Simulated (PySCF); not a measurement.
Gas-phase reaction: 4 GaH(CH3)2 + C4H8 (cis-2-butene) = 4 Ga(CH3)3

Method: PySCF energies plus ideal-gas RRHO corrections (1 bar). S°(298 K) at PBE0/def2-TZVP differs from the NASA 1993 table for C4H8 (cis-2-butene) (-6 J/mol/K); whether the harmonic model or the table's entry is off was not settled. † marks an energy on the PBE0/def2-TZVP geometry and frequencies; other levels use their own. 6-31G* has spherical d functions here. All species are closed-shell singlets. B3LYP is the form with VWN-RPA correlation. Ga: all electrons, no relativistic terms. Methyl groups turn as free rotors in GaH(CH3)2, Ga(CH3)3. GaH(CH3)2: computed as isolated molecules; such fragments, hydroxides, amides, oligomers or adducts are transient or little studied in the gas. The harmonic model lacks anharmonicity and excited electronic states, which grow with temperature; levels with a mode under 35 cm⁻¹ are left out. Internal rotation in C4H8 (cis-2-butene) is treated as a harmonic vibration of one conformer, which makes the entropy rough.

```tsv
level	ΔE electronic, kJ	ΔH°(298 K), kJ	ΔS°(298 K), J/K	ΔG°(800 K), kJ
B3LYP/def2-TZVP†	-194	-174	-150	-56
BLYP/def2-TZVP†	-185	-165	-150	-47
HF/6-31G*	-164	-143	-153	-22
HF/def2-TZVP†	-165	-145	-150	-27
M06-2X/def2-TZVP†	-241	-221	-150	-103
PBE/def2-SVP	-194	-173	-147	-57
PBE0/def2-QZVP†	-220	-200	-150	-82
PBE0/def2-TZVP	-219	-199	-150	-81
LDA/def2-TZVP†	-232	-212	-150	-93
ωB97M-V/def2-TZVP†	-220	-200	-150	-81
```
ΔH° is lowest at M06-2X/def2-TZVP† and highest at HF/6-31G*. No reference value is set beside these.
